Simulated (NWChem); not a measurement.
System: C₂H₄FNOSi; SMILES C[Si@@H](F)OC#N

Here is an NWChem input.

```
start job
memory heap 200 mb stack 900 mb global 1100 mb
geometry units angstroms noautosym nocenter noautoz
  C      1.150282     2.017328    -0.254009
  Si    -0.065526     0.736133     0.294033
  F     -1.533426     0.995774    -0.363264
  O      0.520742    -0.743954    -0.374711
  C      0.141113    -1.933883    -0.044500
  N     -0.169942    -3.035254     0.230477
  H      0.839289     3.023608     0.090849
  H      1.219135     2.030609    -1.360199
  H      2.155789     1.799352     0.158367
  H     -0.245945     0.522505     1.758349
end
basis spherical
  * library def2-svp
end
dft
  xc xpbe96 cpbe96
  iterations 150
end
cosmo
  do_cosmo_smd true
  solvent propanol
end
task dft energy
```

Structure relaxed at the PBE-D3(BJ)/def2-SVP level. Solvent: 1-propanol.

Level: PBE/def2-SVP with SMD (1 M gas to 1 M solution), gas-phase geometry. Reactions with the solvent are ignored.

### Question
Give the results of this calculation. (PBE/def2-SVP, SMD on the gas-phase geometry.) Quantities: solvation free energy (kcal/mol); cavity-dispersion-structure term (kcal/mol); dipole in solution (D).

### Answer
```
Property                                     Value
-------------------------------------------  -----
solvation free energy (kcal/mol)              -4.0
cavity-dispersion-structure term (kcal/mol)    3.9
dipole in solution (D)                        6.70
```
